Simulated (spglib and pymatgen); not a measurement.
Space group Pnma (No. 62); a = 6.2069 Å, b = 7.6898 Å, c = 13.3328 Å, α = β = γ = 90.00°

```json
[
 {"atom": "Cs", "site": "4c", "symmetry": ".m.", "x": "0.2480", "y": "0.7500", "z": "0.0895"},
 {"atom": "Ta", "site": "4c", "symmetry": ".m.", "x": "0.0340", "y": "0.2500", "z": "0.2721"},
 {"atom": "Se", "site": "8d", "symmetry": "1", "x": "0.2547", "y": "0.0151", "z": "0.3345"},
 {"atom": "Se", "site": "4c", "symmetry": ".m.", "x": "0.2313", "y": "0.2500", "z": "0.1001"}
]
```

Task: List all atoms of the conventional cell.

Result: 20 atoms, in fractional coordinates:

| atom | x | y | z |
|---|---|---|---|
| Cs | 0.2480 | 0.7500 | 0.0895 |
| Cs | 0.2520 | 0.2500 | 0.5895 |
| Cs | 0.7480 | 0.7500 | 0.4105 |
| Cs | 0.7520 | 0.2500 | 0.9105 |
| Ta | 0.0340 | 0.2500 | 0.2721 |
| Ta | 0.4660 | 0.7500 | 0.7721 |
| Ta | 0.5340 | 0.2500 | 0.2279 |
| Ta | 0.9660 | 0.7500 | 0.7279 |
| Se | 0.2453 | 0.5151 | 0.8345 |
| Se | 0.2453 | 0.9849 | 0.8345 |
| Se | 0.2547 | 0.0151 | 0.3345 |
| Se | 0.2547 | 0.4849 | 0.3345 |
| Se | 0.7453 | 0.5151 | 0.6655 |
| Se | 0.7453 | 0.9849 | 0.6655 |
| Se | 0.7547 | 0.0151 | 0.1655 |
| Se | 0.7547 | 0.4849 | 0.1655 |
| Se | 0.2313 | 0.2500 | 0.1001 |
| Se | 0.2687 | 0.7500 | 0.6001 |
| Se | 0.7313 | 0.2500 | 0.3999 |
| Se | 0.7687 | 0.7500 | 0.8999 |

The structure is the DFT-relaxed one (GGA, GGA+U or r2SCAN) of Materials Project entry mp-685607. (spglib and pymatgen; tolerance 0.01 Å.)
